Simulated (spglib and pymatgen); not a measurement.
Ho₂Ge₆Pd in Amm2

Space group Amm2 (No. 38); a = 4.096 Å, b = 4.029 Å, c = 22.017 Å, α = β = γ = 90.00°

| atom | site | symmetry | x | y | z |
|---|---|---|---|---|---|
| Ho | 2a | mm2 | 0.0000 | 0.0000 | 0.6618 |
| Ho | 2a | mm2 | 0.0000 | 0.0000 | 0.0019 |
| Ge | 2b | mm2 | 0.5000 | 0.5000 | 0.2878 |
| Ge | 2b | mm2 | 0.5000 | 0.5000 | 0.4018 |
| Ge | 2b | mm2 | 0.5000 | 0.5000 | 0.6101 |
| Ge | 2a | mm2 | 0.0000 | 0.0000 | 0.2863 |
| Ge | 2a | mm2 | 0.0000 | 0.0000 | 0.4002 |
| Ge | 2b | mm2 | 0.5000 | 0.5000 | 0.0377 |
| Pd | 2b | mm2 | 0.5000 | 0.5000 | 0.7205 |

### Question
What layers does a cut along (110) meet, and what is the surface unit cell?

### Answer
Surface mesh 5.745 Å × 22.017 Å, angle 90.0°, area 126.49 Å². The stacking repeats (up to a lateral shift) every 1.436 Å. Layers (atoms within 0.1 Å grouped), per mesh:

```
layer  height (Å)       atoms  gap to next (Å)
-----  ----------  ----------  ---------------
1            0.00  Ge6 Pd Ho2             1.44
```

Coordinates from mp-10862 of the Materials Project (computed, not measured). (spglib and pymatgen; tolerance 0.01 Å.)
